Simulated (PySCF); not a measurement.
Gas-phase reaction: 6 CH₃Cl ⇌ C₂H₂ (acetylene) + 4 CH₄ + 3 Cl₂

Method: PySCF energies plus ideal-gas RRHO corrections (1 bar). 'Table' is the NASA 1993 thermochemical table (part measured, part estimated). † marks an energy on the PBE0/def2-TZVP geometry and frequencies; other levels use their own. MP2 freezes the core. All species are closed-shell singlets. B3LYP is the form with VWN-RPA correlation. MP2 isn't extrapolated to the basis-set limit; its ΔH°(298 K) is 473.8 kJ in def2-SVP and 464.7 kJ in def2-TZVPP. The harmonic model lacks anharmonicity and excited electronic states, which grow with temperature; levels with a mode under 35 cm⁻¹ are left out.

ΔH° and ΔS° at 298 K: table 422 kJ, 210 J/K; B3LYP/def2-TZVP† 402 kJ, 209 J/K; M06-2X/def2-TZVP† 448 kJ, 209 J/K; MP2/def2-SVP† 474 kJ, 209 J/K; PBE/def2-SVP 462 kJ, 211 J/K; PBE0/def2-TZVP 467 kJ, 209 J/K.

With the heat capacities included, give log10 K at 600, 800, 1200, 1400, 1600 K for each.


```json
[
 {"T (K)": "600", "table": "-25.4", "B3LYP/def2-TZVP†": "-23.8", "M06-2X/def2-TZVP†": "-27.8", "MP2/def2-SVP†": "-30.0", "PBE/def2-SVP": "-28.9", "PBE0/def2-TZVP": "-29.5"},
 {"T (K)": "800", "table": "-16.1", "B3LYP/def2-TZVP†": "-14.8", "M06-2X/def2-TZVP†": "-17.8", "MP2/def2-SVP†": "-19.6", "PBE/def2-SVP": "-18.7", "PBE0/def2-TZVP": "-19.1"},
 {"T (K)": "1200", "table": "-6.7", "B3LYP/def2-TZVP†": "-6.0", "M06-2X/def2-TZVP†": "-8.0", "MP2/def2-SVP†": "-9.1", "PBE/def2-SVP": "-8.5", "PBE0/def2-TZVP": "-8.8"},
 {"T (K)": "1400", "table": "-4.0", "B3LYP/def2-TZVP†": "-3.4", "M06-2X/def2-TZVP†": "-5.1", "MP2/def2-SVP†": "-6.1", "PBE/def2-SVP": "-5.6", "PBE0/def2-TZVP": "-5.9"},
 {"T (K)": "1600", "table": "-2.0", "B3LYP/def2-TZVP†": "-1.6", "M06-2X/def2-TZVP†": "-3.1", "MP2/def2-SVP†": "-3.9", "PBE/def2-SVP": "-3.4", "PBE0/def2-TZVP": "-3.7"}
]
```
Ten kJ in ΔG° is worth 0.87 decades in K at 600 K and 0.33 at 1600 K. Holding ΔH° and ΔS° at their 298 K values would give -2.8 (table), -2.2 (B3LYP/def2-TZVP†), -3.7 (M06-2X/def2-TZVP†) at 1600 K.
